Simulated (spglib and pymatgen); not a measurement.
Simulated powder pattern, Co Kα, λ = 1.79026 Å (kinematic, ideal powder, no thermal factors, no anomalous dispersion; the 14 strongest lines at most, above 1 %, up to 2θ = 90°):

```json
[
 {"2θ (°)": "20.35", "I/Imax (%)": "23"},
 {"2θ (°)": "25.84", "I/Imax (%)": "11"},
 {"2θ (°)": "33.78", "I/Imax (%)": "8.4"},
 {"2θ (°)": "39.18", "I/Imax (%)": "12"},
 {"2θ (°)": "39.76", "I/Imax (%)": "100"},
 {"2θ (°)": "41.37", "I/Imax (%)": "18"},
 {"2θ (°)": "48.52", "I/Imax (%)": "34"},
 {"2θ (°)": "53.13", "I/Imax (%)": "8.2"},
 {"2θ (°)": "54.44", "I/Imax (%)": "12"},
 {"2θ (°)": "65.62", "I/Imax (%)": "19"},
 {"2θ (°)": "71.06", "I/Imax (%)": "12"},
 {"2θ (°)": "74.36", "I/Imax (%)": "16"},
 {"2θ (°)": "84.64", "I/Imax (%)": "26"},
 {"2θ (°)": "85.69", "I/Imax (%)": "9.9"}
]
```

Q: Pick the candidate that matches the pattern.
A) EuSi3Ni, I4mm (No. 107), a = b = 4.1294 Å, c = 9.5754 Å, α = β = γ = 90.00°
B) Eu(SiPt)2, I4/mmm (No. 139), a = b = 4.2396 Å, c = 9.9676 Å, α = β = γ = 90.00°
C) EuSi3Rh, I4mm (No. 107), a = b = 4.2108 Å, c = 9.8850 Å, α = β = γ = 90.00°
D) Eu(SiAu)2, I4/mmm (No. 139), a = b = 4.3570 Å, c = 10.1358 Å, α = β = γ = 90.00°

A: D, Eu(SiAu)2, I4/mmm (No. 139), a = b = 4.3570 Å, c = 10.1358 Å, α = β = γ = 90.00°

Other candidates: EuSi3Rh, DFT-relaxed, Materials Project mp-1068807; Eu(SiPt)2, DFT-relaxed, Materials Project mp-1076931; EuSi3Ni, DFT-relaxed, Materials Project mp-1225162.

The structure is the DFT-relaxed one (GGA, GGA+U or r2SCAN) of Materials Project entry mp-21229. Worked out with spglib and pymatgen to 0.01 Å.
